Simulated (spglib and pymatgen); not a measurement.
Dy₃Ga₉Pt₂ in Immm

Space group Immm (No. 71); a = 4.2535 Å, b = 9.8473 Å, c = 12.4022 Å, α = β = γ = 90.00°

| atom | site | symmetry | x | y | z |
|---|---|---|---|---|---|
| Dy | 2a | mmm | 0.0000 | 0.0000 | 0.0000 |
| Dy | 4i | mm2 | 0.0000 | 0.0000 | 0.3083 |
| Ga | 2d | mmm | 0.0000 | 0.5000 | 0.0000 |
| Ga | 8l | m.. | 0.0000 | 0.3706 | 0.3420 |
| Ga | 8l | m.. | 0.0000 | 0.2825 | 0.1370 |
| Pt | 4h | m2m | 0.0000 | 0.1985 | 0.5000 |

In the conventional cell, repeated periodically, the Ga atom at (0.0000, 0.5000, 0.0000) of the first cell is removed; no atom relaxes.

What space group results, and how do the sites split?

Orthorhombic, point group mmm (order 8, from 8), Pearson symbol oP27. Sites in one of the equivalent settings:

Space group Pmmm (No. 47); a = 4.2535 Å, b = 9.8473 Å, c = 12.4022 Å, α = β = γ = 90.00°

```tsv
atom	site	symmetry	x	y	z
Dy	1a	mmm	0.0000	0.0000	0.0000
Dy	2t	mm2	0.5000	0.5000	0.1917
Ga	4u	m..	0.0000	0.3706	0.3420
Ga	4u	m..	0.0000	0.2825	0.1370
Pt	2o	m2m	0.5000	0.3015	0.0000
Dy	1h	mmm	0.5000	0.5000	0.5000
Dy	2q	mm2	0.0000	0.0000	0.3083
Ga	1d	mmm	0.5000	0.0000	0.5000
Ga	4v	m..	0.5000	0.1294	0.1580
Ga	4v	m..	0.5000	0.2175	0.3630
Pt	2n	m2m	0.0000	0.1985	0.5000
```

Coordinates from mp-1104450 of the Materials Project (computed, not measured). Worked out with spglib and pymatgen to 0.01 Å.
